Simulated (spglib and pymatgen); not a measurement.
Cs$_{2}$MgH$_{4}$ in I4/mmm

Space group I4/mmm (No. 139); a = b = 4.2998 Å, c = 14.8357 Å, α = β = γ = 90.00°

```
atom  site  symmetry       x       y       z
----  ----  --------  ------  ------  ------
Cs      4e       4mm  0.0000  0.0000  0.3537
Mg      2a     4/mmm  0.0000  0.0000  0.0000
H       4c      mmm.  0.0000  0.5000  0.0000
H       4e       4mm  0.0000  0.0000  0.1308
```

In the conventional cell, repeated periodically, the Mg atom at (0.0000, 0.0000, 0.0000) of the first cell is replaced by Sc; no atom relaxes.

**Question.** What space group results, and how do the sites split?

**Answer.** Tetragonal, point group 4/mmm (order 16, from 16), Pearson symbol tP14. Geometry alone; nothing is said of energy. Sites in one of the equivalent settings:

Space group P4/mmm (No. 123); a = b = 4.2998 Å, c = 14.8357 Å, α = β = γ = 90.00°

```tsv
atom	site	symmetry	x	y	z
Cs	2h	4mm	0.5000	0.5000	0.1463
Cs	2g	4mm	0.0000	0.0000	0.3537
Sc	1a	4/mmm	0.0000	0.0000	0.0000
H	2f	mmm.	0.0000	0.5000	0.0000
H	2h	4mm	0.5000	0.5000	0.3692
H	2g	4mm	0.0000	0.0000	0.1308
Mg	1d	4/mmm	0.5000	0.5000	0.5000
H	2e	mmm.	0.0000	0.5000	0.5000
```

The structure is the DFT-relaxed one (GGA, GGA+U or r2SCAN) of Materials Project entry mp-23752. Analysis: spglib and pymatgen, 0.01 Å.
